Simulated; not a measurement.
# Linear chains of the 3d elements: bond, moment and channels

How do the bond length, the moment and the number of conduction channels of a one-atom-wide wire change from element to element?

**Method.** Plane waves with PAW datasets at the program's default cutoffs, Fermi-Dirac smearing of 0.05 eV, chains in boxes 7.5 Å wide or more, moments seeded when the perfect chain is relaxed. One atom a cell, PBE, no spin-orbit coupling, absolute moments; the period is relaxed, then the open channels are counted and averaged over the Fermi window at 300 K. Bulk distances, where given, are those of ASE's table of elemental crystals.

Results:

```tsv
element	bond (Å)	bulk neighbour distance (Å)	change (%)	moment (μB)	channels, majority/minority	G (G₀)
Sc	2.94	3.26	−9.7	1.76	5/1	2.79
Ti	2.63	2.90	−9.2	3.02	6/1	3.50
V	2.63	2.62	+0.4	4.04	5/1	3.19
Cr	2.78	2.49	+11.3	5.09	3/1	1.95
Fe	2.27	2.49	−8.8	3.33	1/5	3.00
Ni	2.18	2.49	−12.4	1.18	1/5	3.00
Cu	2.30	2.55	−9.8	0.00	1/1	1.10
Zn	2.57	2.66	−3.4	0.00	0/0	0.21
```

**Reading.** The bond runs from 2.18 Å (Ni) to 2.94 Å (Sc). Against the bulk distance it changes by −12 % (Ni) to +11 % (Cr); 6 of 8 chains are shorter than the bulk distance; fewer neighbours usually mean shorter bonds, closed-shell atoms and large moments apart. A moment survives in Sc, Ti, V, Cr, Fe and Ni, largest for Cr (5.09 μB). The conductance runs from 0.21 G₀ (Zn) to 3.50 G₀ (Ti); each open channel of one spin gives half a G₀, so for Sc (5 + 1) / 2 = 3.0, and values off such steps come from band edges within the thermal window.

Caveats: A straight, evenly spaced chain with parallel moments is imposed by the cell; zigzag, dimerised or antiparallel forms, or another spin state at another bond length, may lie lower. Small moments move with the mesh; bulk distances are measured ones. Error terms of G over 10 %: Cu 28 %. Left out of this row, not run or not sound: Mn and Co. Runs on some systems are kept out of this data set and are not in the table, so it may lack members of the series.

Wall times in the study that this comes from, which may hold more runs than are used here (1 atom, cutoff 420 eV), on shared hosts:

| run | level | formula | k-mesh | hardware | runs | wall time |
| --- | --- | --- | --- | --- | --- | --- |
| cell relaxation | PBE, spin-polarised | various | 1×1×26 to 1×1×36 | 4 threads of Arm Neoverse V2 | 5 | 4.7 to 12 s each |
| SCF, transmission, bands and DOS | PBE, spin-polarised | various | 1×1×28 to 1×1×37 | 4 threads of Arm Neoverse V2 | 4 | 17 to 26 s each |
| cell relaxation | PBE, spin-polarised | V; Cu | 1×1×29 to 1×1×33 | 4 threads of Arm Neoverse V1 | 2 | 6.4 to 10 s each |
| SCF, transmission, bands and DOS | PBE, spin-polarised | V | 1×1×31 | 4 threads of Arm Neoverse V1 | 1 | 26 s |
| cell relaxation | PBE, spin-polarised | Cr | 1×1×31 | 4 threads of Intel Xeon 6975P-C (Granite Rapids) | 1 | 5 s |
| SCF, transmission, bands and DOS | PBE, spin-polarised | Cr | 1×1×29 | 4 threads of Intel Xeon 6975P-C (Granite Rapids) | 1 | 16 s |
| SCF, transmission, bands and DOS | PBE | Cu | 1×1×35 | 4 threads of Arm Neoverse V1 | 1 | 10 s |
| SCF, transmission, bands and DOS | PBE | Zn | 1×1×32 | 4 threads of Arm Neoverse V2 | 1 | 23 s |

[Logs are printed without paths, hosts, clocks, repeated set-up lines and the standing remarks that a program may print on its own settings, such as how far it seeks lower states.]
